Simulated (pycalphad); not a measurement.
Source of the numbers: pycalphad with the COST 507 light-alloy database (1999); pressure 1 atm. The data set is of 1999 and partly superseded. Kinetics are ignored, which matters at the lower temperatures.

Molar enthalpy of Mg-0.29Al-0.78Cu (at.%) in equilibrium (SER reference):

```csv
T (°C),H (kJ/mol),phases
777,30.35,LIQUID
737,28.98,LIQUID
697,27.61,LIQUID
677,26.93,LIQUID
657,26.24,LIQUID
617,18.37,HCP_A3 + LIQUID
577,16.08,HCP_A3 + LIQUID
537,14.57,HCP_A3 + LIQUID
497,13.10,HCP_A3 + LIQUID + LAVES_C15
477,12.14,HCP_A3 + LAVES_C15 + CUMG2
457,11.54,HCP_A3 + LAVES_C15 + CUMG2
417,10.35,HCP_A3 + LAVES_C15 + CUMG2
377,9.19,HCP_A3 + LAVES_C15 + CUMG2
337,8.04,HCP_A3 + LAVES_C15 + CUMG2
297,6.92,HCP_A3 + LAVES_C15 + CUMG2
257,5.81,HCP_A3 + LAVES_C15 + CUMG2
217,4.71,HCP_A3 + LAVES_C15 + CUMG2
177,3.64,HCP_A3 + LAVES_C15 + CUMG2
137,2.58,HCP_A3 + LAVES_C15 + CUMG2
97,1.54,HCP_A3 + LAVES_C15 + CUMG2
```

Cooling from 657 °C to 477 °C, across the freezing range, releases 14.1 kJ/mol, or 573 J/g. The slope is 34 J/(mol K) in the liquid and 30 J/(mol K) just below the solidus, where it includes any heat of precipitation. Liquidus 642 °C, solidus 481 °C. Changes were sought between steps of 20 K, so a narrower field can be missed.

Database names, with the compositions (at.%) that they take in these runs: LAVES_C15: Cu 45-47 Mg 33 Al 19-22; CUMG2: Mg 67 Cu 33. HCP_A3 is hcp.
